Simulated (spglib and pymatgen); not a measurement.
Sr2NbN3: a form to analyse

```cif
data_N24Nb8Sr16
_chemical_formula_sum 'Sr16 Nb8 N24'
_space_group_name_H-M_alt 'C2/c'
_space_group_IT_number 15
_space_group_name_Hall '-C 2yc'
_cell_length_a 6.05538
_cell_length_b 11.26162
_cell_length_c 12.61111
_cell_angle_alpha 90.000
_cell_angle_beta 92.677
_cell_angle_gamma 90.000
loop_
_atom_site_label
_atom_site_type_symbol
_atom_site_symmetry_multiplicity
_atom_site_Wyckoff_symbol
_atom_site_fract_x
_atom_site_fract_y
_atom_site_fract_z
_atom_site_occupancy
Sr1 Sr 8 f 0.27141 0.11561 0.07739 1
Sr2 Sr 8 f 0.23979 0.29808 0.35805 1
Nb1 Nb 8 f 0.26758 0.49863 0.16325 1
N1 N 4 e 0.00000 0.49548 0.25000 1
N2 N 4 e 0.00000 0.09029 0.25000 1
N3 N 8 f 0.33742 0.33759 0.12409 1
N4 N 8 f 0.20720 0.59336 0.04003 1
```

**Question.** List the strongest reflections for Mo Kα radiation (λ = 0.71073 Å).

**Answer.** Simulated powder pattern, Mo Kα, λ = 0.71073 Å (kinematic, ideal powder, no thermal factors, no anomalous dispersion; the 30 strongest lines at most, above 1 %, up to 2θ = 45°):

| 2θ (°) | I/Imax (%) | hkl |
|---|---|---|
| 7.24 | 12 | (020) |
| 12.12 | 37 | (-1 1 3)+(023) |
| 12.62 | 8.7 | (113) |
| 12.96 | 39 | (004) |
| 13.12 | 22 | (-1 3 1) |
| 13.28 | 21 | (131) |
| 13.50 | 100 | (200) |
| 14.20 | 72 | (-1 3 2) |
| 14.49 | 80 | (132) |
| 14.79 | 26 | (-1 1 4) |
| 14.86 | 17 | (041)+(024) |
| 15.33 | 32 | (114)+(220) |
| 15.89 | 24 | (042)+(-1 3 3) |
| 16.28 | 9.3 | (133) |
| 17.78 | 23 | (025) |
| 18.30 | 21 | (-2 0 4) |
| 19.19 | 16 | (204) |
| 20.71 | 9.0 | (-2 4 2) |
| 21.92 | 11 | (-2 2 5) |
| 22.07 | 9.2 | (061) |
| 22.43 | 8.7 | (-3 1 3)+(243) |
| 23.18 | 8.8 | (-3 3 1) |
| 23.73 | 23 | (-3 3 2) |
| 23.75 | 11 | (-1 1 7) |
| 24.26 | 17 | (332) |
| 24.36 | 9.7 | (117) |
| 24.38 | 22 | (046)+(-2 2 6) |
| 27.18 | 13 | (400) |
| 27.51 | 14 | (-2 4 6) |
| 28.42 | 13 | (246) |

Structure: Materials Project mp-17701, relaxed with DFT. Analysis: spglib and pymatgen, 0.01 Å.
